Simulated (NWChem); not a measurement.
```tsv
	SMILES	formula	geometry optimised at
A	CO[SiH](F)Cl	CH4ClFOSi	PBE-D3(BJ)/def2-SVP
B	Br[Si](Cl)(F)F	SiBrClF2	PBE0/def2-SVP
C	C[S][Mg][NH2]	CH5MgNS	B3LYP/6-31G* (spherical d)
D	[NH]=[Cr](=[O])([OH])[Cl]	CrNH2O2Cl	PBE-D3(BJ)/def2-SVP
```

Rank by dipole moment, lowest first, as NWChem gives it at TPSS/pcseg-2. Flexible species stand in one conformer each, which need not be the lowest.

B (0.87 D), C (1.86 D), A (2.43 D), D (3.02 D)
